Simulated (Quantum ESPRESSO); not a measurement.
Cs₂InBiI₆, space group Fm-3m (No. 225):

```
CELL_PARAMETERS angstrom
      0.00000     6.35454     6.35454
      6.35454     0.00000     6.35454
      6.35454     6.35454     0.00000
ATOMIC_POSITIONS crystal
  Cs 0.75000 0.75000 0.75000
  Cs 0.25000 0.25000 0.25000
  In 0.50000 0.50000 0.50000
  Bi 0.00000 0.00000 0.00000
  I  0.75596 0.24404 0.24404
  I  0.24404 0.75596 0.75596
  I  0.24404 0.75596 0.24404
  I  0.75596 0.24404 0.75596
  I  0.24404 0.24404 0.75596
  I  0.75596 0.75596 0.24404
```
Geometry: a computed entry of the Materials Project; it was not checked against measured cells. It is Cs2InBiI6 in Fm-3m; whether this form has been observed was not checked. Stability against distortions was not tested.

| site | Wyckoff letter | site symmetry |
|---|---|---|
| Cs | c | -43m |
| In | b | m-3m |
| Bi | a | m-3m |
| I | e | 4mm |

Cores are frozen. I had no test against all-electron runs. Spin–orbit coupling is left out, a limit on I.

Problem. Where does symmetry force the field gradient to vanish or to be axial, and what does the PAW reconstruction of the field gradient on a scalar-relativistic PBE ground state (a modified build of Quantum ESPRESSO, JTH datasets) give?

Solution. 
```json
[
 {"site": "Cs", "by symmetry": "vanishes (cubic site)", "Vzz (a.u.)": "0", "η_Q": "–"},
 {"site": "In", "by symmetry": "vanishes (cubic site)", "Vzz (a.u.)": "0", "η_Q": "–"},
 {"site": "Bi", "by symmetry": "vanishes (cubic site)", "Vzz (a.u.)": "0", "η_Q": "–"},
 {"site": "I", "by symmetry": "axial, η = 0 (an axis of order 3 or more)", "Vzz (a.u.)": "4.380", "η_Q": "0.00"}
]
```
